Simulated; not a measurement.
A zone-centre phonon calculation of MgH₂ (P4_2/mnm, 6 atoms in the cell) with the program.

Method: PBE (plane waves, PAW).

```
MgH2
1.0
    4.53356     0.00000     0.00000
    0.00000     4.53356     0.00000
    0.00000     0.00000     3.02906
Mg H
2 4
Direct
  0.00000   0.00000   0.00000
  0.50000   0.50000   0.50000
  0.30400   0.30400   0.00000
  0.80400   0.19600   0.50000
  0.19600   0.80400   0.50000
  0.69600   0.69600   0.00000
```

Reference input (self-consistent single point, DFT, PBE, plane waves, default PAW files): basis.ecutwfc = 420 eV; kpoints.mp_grid.grid = 6 6 8; hamiltonian.xc = pbe; hamiltonian.pseudopotentials = {kind: paw} (the program's default PAW files); scf.occupations.method = fermi_dirac; scf.occupations.width = 0.01 eV. This run's input differs from it in these lines:

Input for the program:
```diff
@@ -21,7 +21,8 @@
 scf:
-  occupations: { method: fermi_dirac, width: 0.01 }
-output:
-  forces: true
-  eigenvalues: true
-  stress: true
+  occupations: { method: fixed }
+  convergence: { dr2_threshold: 1.0e-05 eV }
+phonons:
+  method: dfpt
+  dielectric: true
+  rigid_motions: translations
```

Log, with long lists cut:

```
SCF iter   1: F=—  HF=-3912.184663 eV  |F-HF|=—  |Δ(HF+E_count)|=         —  Δρ=4.58e-4  dr2=6.08e-5  ethr=1.77e-3  ⟨swp⟩=4.9  Hψ=11145  notcnv=0  defer=577
all-band conjugate gradients solve this SCF's bands
preconditioner: auto → none
SCF iter   2: F=—  HF=-3912.183984 eV  |F-HF|=—  |Δ(HF+E_count)|=   6.79e-4  Δρ=2.42e-4  dr2=1.32e-5  ethr=2.53e-7  ⟨swp⟩=2.6  Hψ=6057  notcnv=0  defer=592
SCF iter   3: F=—  HF=-3912.184023 eV  |F-HF|=—  |Δ(HF+E_count)|=   3.95e-5  Δρ=1.04e-4  dr2=2.36e-6  ethr=5.48e-8  ⟨swp⟩=2.0  Hψ=3869  notcnv=0  defer=592
   [... lines left out ...]
iter 5 did not close the SCF: its close was put off for the readings that it lacked (scf_convergence_deferred on its scf_iter line)
SCF iter   5: F=-3912.184043 eV  HF=-3912.184043 eV  |F-HF|=7.10e-10  |Δ(HF+E_count)|=   1.45e-7  Δρ=1.34e-6  dr2=6.03e-10  ethr=3.79e-10  ⟨swp⟩=2.0  Hψ=4176  notcnv=0  defer=592
SCF iter   6: F=-3912.184043 eV  HF=-3912.184043 eV  |F-HF|=3.18e-12  |Δ(HF+E_count)|=  9.70e-10  Δρ=2.51e-7  dr2=1.41e-11  ethr=2.51e-12  ⟨swp⟩=9.2  Hψ=16765  notcnv=0
SCF 1 converged in 6 iterations: F = -3912.184043 eV  dr2 = 1.41e-11
DFPT response loops at Γ: preconditioner auto → none (the input reference at scf.mixing.eps_inf says where Resta's filter doesn't serve); β = 0.50 …
── the response to a field inside a basis, on 6×6×8 k-points: an SCF that follows is theirs, and a resumed run solves both again ──
Crystal: 6 atoms, lattice volume = 62.257 Å³
Bands: 13, of which v1, the nominal top of the filled ones, is band 12 counted from 1 (11 counted from 0)
k-points: 24 of 288
Initial density: handed on by an earlier stage of this run
Initial wavefunctions: pseudopotential atomic-orbital guess (no wavefunctions were taken with the density)
Eigensolver: Dense (24 Hₖ)
   [... lines left out ...]
Free energy (F): -3912.184043 eV
Fermi energy:    1.724884 eV
   [... lines left out ...]
        180.04      1             0.0000
        293.97      1             0.1494
        294.58      1             0.0113
   [... 11 lines left out ...]
  optical modes at Γ + LO–TO along q̂ = [0.0000, 0.0000, 1.0000]:
      ω (cm⁻¹)  modes    IR ((D/Å)²/amu)
        180.04      1             0.0000
        293.97      2             0.2989
        303.92      1             0.0000
   [... 8 lines left out ...]
```

The run converged in 9 iterations.  The full log also holds: “iter 4 did not close the SCF: its close was put off for the readings that it lacked (scf_convergence_deferred on its scf_iter line)”.

Summary of the result:
```
Quantity                                                                                                                                                                   Result
----------------------------------------------------------------------------------------  ---------------------------------------------------------------------------------------
Free energy E − TS (on the zero of these files)                                                                                                                     -3912.1840 eV
Top of the valence band (on the code's own zero)                                                                                                                          1.72 eV
Gap on the k-point mesh                                                                                                                                                   3.77 eV
Zone-centre frequencies (cm⁻¹; negative means imaginary)                                  0, 0, 0, 180, 294, 294, 304, 521, 521, 785, 826, 943, 943, 1088, 1157, 1157, 1254, 1448
ε∞ at this k-point mesh, which may be far from converged in small-gap cells (xx, yy, zz)                                                                         3.95, 3.95, 4.00
Born charges at this mesh (mean of the diagonal, e)                                                                          Mg 1.91, Mg 1.91, H -0.96, H -0.96, H -0.96, H -0.96
```

The starting cell has typed, rounded lattice constants, without a prior relaxation at this level. Its lattice was rescaled by up to half a per cent. The frequencies listed for the zone centre hold no LO-TO term.

Cost on one core of a shared machine: roughly 2 min.
